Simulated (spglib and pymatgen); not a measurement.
# NaFe(MoO4)2: a form to analyse

Given:

```
NaFe(MoO4)2
1.0
    5.01060    -2.69674     0.00000
    5.01060     2.69674     0.00000
   -0.00384     0.00000    14.00232
Na Fe Mo O
2 2 4 16
Cartesian
  5.00772  -2.30248  10.50174
  5.00964   2.30248   3.50058
  0.00000   0.00000   0.00000
 -0.00192   0.00000   7.00116
  3.26394  -0.17879   5.35169
  6.75342   0.17879   8.65063
  6.75534  -0.17879   1.64947
  3.26202   0.17879  12.35285
  6.00765  -1.01883   7.54165
  4.00971   1.01883   6.46067
  4.00779  -1.01883  13.46183
  6.00957   1.01883   0.54049
  8.48571   0.50213   8.18576
  1.53165  -0.50213   5.81656
  1.52973   0.50213  12.81772
  8.48763  -0.50213   1.18460
  5.78037   1.72996   8.61563
  4.23699  -1.72996   5.38669
  4.23507   1.72996  12.38785
  5.78229  -1.72996   1.61447
  6.67732  -0.50968  10.25390
  3.34004   0.50968   3.74842
  3.33812  -0.50968  10.74958
  6.67924   0.50968   3.25274
```

Q: Reduce this cell to its standard setting and name the space group.

A: Monoclinic, point group 2/m, Pearson symbol mS48; the primitive cell holds 24 atoms. Sites, in one of the equivalent choices of origin:

Space group C2/c (No. 15); a = 10.0212 Å, b = 5.3935 Å, c = 14.0023 Å, α = γ = 90.00°, β = 90.02°

```
atom  site  symmetry       x       y       z
----  ----  --------  ------  ------  ------
Na      4e         2  0.0000  0.0731  0.2500
Fe      4a        -1  0.0000  0.0000  0.0000
Mo      8f         1  0.3258  0.0332  0.3822
O       8f         1  0.0997  0.3111  0.0386
O       8f         1  0.1530  0.0931  0.4154
O       8f         1  0.0771  0.1793  0.6153
O       8f         1  0.1666  0.4055  0.2323
```

The structure is the DFT-relaxed one (GGA, GGA+U or r2SCAN) of Materials Project entry mp-1190931. By spglib and pymatgen, symprec 0.01 Å.
